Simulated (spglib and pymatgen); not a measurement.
This cell was written in a non-standard basis with a shifted origin.

```cif
data_Lu2O8V2
_chemical_formula_sum 'Lu2 O8 V2'
_space_group_name_H-M_alt 'P 1'
_space_group_IT_number 1
_cell_length_a 6.46367
_cell_length_b 4.93847
_cell_length_c 4.93847
_cell_angle_alpha 90.000
_cell_angle_beta 112.459
_cell_angle_gamma 67.541
loop_
_space_group_symop_operation_xyz
  'x, y, z'
loop_
_atom_site_label
_atom_site_type_symbol
_atom_site_fract_x
_atom_site_fract_y
_atom_site_fract_z
_atom_site_occupancy
Lu1 Lu 0.39705 0.79649 0.39345 1
Lu2 Lu 0.89705 0.54649 0.14345 1
O1 O 0.06073 0.81147 0.98390 1
O2 O 0.23337 0.22515 0.07022 1
O3 O 0.73337 0.38694 0.71479 1
O4 O 0.23337 0.53151 0.55300 1
O5 O 0.73337 0.86972 0.40843 1
O6 O 0.56073 0.47326 0.12847 1
O7 O 0.56073 0.95604 0.82211 1
O8 O 0.06073 0.11783 0.46668 1
V1 V 0.89705 0.04649 0.64345 1
V2 V 0.39705 0.29649 0.89345 1
```

Q: Reduce this cell to its standard setting and name the space group.

A: Tetragonal, point group 4/m, Pearson symbol tI24; the primitive cell holds 12 atoms. Sites, in one of the equivalent choices of origin:

Space group I4₁/a, origin choice 1 (No. 88); a = b = 4.9385 Å, c = 10.8784 Å, α = β = γ = 90.00°

| atom | site | symmetry | x | y | z |
|---|---|---|---|---|---|
| Lu | 4b | -4.. | 0.0000 | 0.0000 | 0.5000 |
| V | 4a | -4.. | 0.0000 | 0.0000 | 0.0000 |
| O | 16f | 1 | 0.2586 | 0.1532 | 0.0818 |

Coordinates from mp-19295 of the Materials Project (computed, not measured). By spglib and pymatgen, symprec 0.01 Å.
